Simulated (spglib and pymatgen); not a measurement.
# Ti$_{4}$Fe(PO$_{4}$)$_{6}$: one structure

Space group R-3, hexagonal axes (No. 148); a = b = 8.649 Å, c = 21.214 Å, α = β = 90.00°, γ = 120.00°

```
atom  site  symmetry       x       y       z
----  ----  --------  ------  ------  ------
Ti      6c        3.  0.0000  0.0000  0.1467
Ti      6c        3.  0.0000  0.0000  0.3648
Fe      3a       -3.  0.0000  0.0000  0.0000
P      18f         1  0.3757  0.0486  0.0802
O      18f         1  0.0372  0.2021  0.4146
O      18f         1  0.1806  0.0156  0.0797
O      18f         1  0.1904  0.1834  0.1922
O      18f         1  0.4689  0.1631  0.0224
```

Problem. Compute the powder pattern for Mo Kα radiation (λ = 0.71073 Å).

Solution. Simulated powder pattern, Mo Kα, λ = 0.71073 Å (kinematic, ideal powder, no thermal factors, no anomalous dispersion; the 30 strongest lines at most, above 1 %, up to 2θ = 45°):

```tsv
2θ (°)	I/Imax (%)	hkl
5.76	6.4	(0003)
5.77	14	(1 0 -1 1)
6.66	4.9	(0 1 -1 2)
9.42	18	(1 0 -1 4)
9.43	38	(1 1 -2 0)
11.05	6.2	(0 1 -1 5)
11.05	100	(2 -1 -1 3)+(1 1 -2 3)
11.55	7.1	(2 0 -2 2)
13.34	19	(0 2 -2 4)
14.55	20	(2 1 -3 1)+(3 -1 -2 1)
14.92	39	(2 -1 -1 6)+(1 1 -2 6)
16.36	21	(3 0 -3 0)+(2 1 -3 4)
17.36	6.2	(3 -2 -1 5)+(0 3 -3 3)
19.77	5.8	(1 1 -2 9)+(2 -1 -1 9)
19.79	4.7	(4 -2 -2 3)+(2 2 -4 3)
21.16	22	(3 -2 -1 8)+(1 2 -3 8)
21.96	5.2	(4 -1 -3 5)+(4 0 -4 1)
22.21	15	(2 2 -4 6)+(4 -2 -2 6)
23.94	7.4	(1 3 -4 7)+(4 -3 -1 7)
24.17	4.7	(3 -1 -2 10)+(2 1 -3 10)
25.10	11	(4 -1 -3 8)+(3 1 -4 8)
25.11	21	(1 4 -5 0)+(4 1 -5 0)
25.78	9.2	(5 -3 -2 5)+(5 -1 -4 3)
26.87	5.3	(0 4 -4 8)
27.72	8.1	(5 -4 -1 6)+(5 -1 -4 6)
28.54	5.1	(3 3 -6 0)+(0 5 -5 4)
30.66	4.4	(1 1 -2 15)+(2 -1 -1 15)
30.69	6.1	(5 1 -6 1)+(4 2 -6 5)
33.08	7.5	(6 0 -6 0)
37.11	5.4	(7 -4 -3 8)+(3 4 -7 8)
```

Coordinates from mp-1196389 of the Materials Project (computed, not measured). (spglib and pymatgen; tolerance 0.01 Å.)
